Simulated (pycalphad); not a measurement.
## Phase fractions of Nb-82.26Ti (wt.%)

CALPHAD calculation (pycalphad, COST 507 light-alloy database (1999)), 1 atm. These are 1990s assessments: newer ones move some temperatures and phases. Phase fractions are per mole of atoms. Kinetics are ignored, which matters at the lower temperatures.

```tsv
T (K)	liquid	bcc	hcp
1100	-	1.000	-
1000	-	0.806	0.194
900	-	0.260	0.740
800	-	0.118	0.882
700	-	0.100	0.900
600	-	0.099	0.901
500	-	0.100	0.900
```
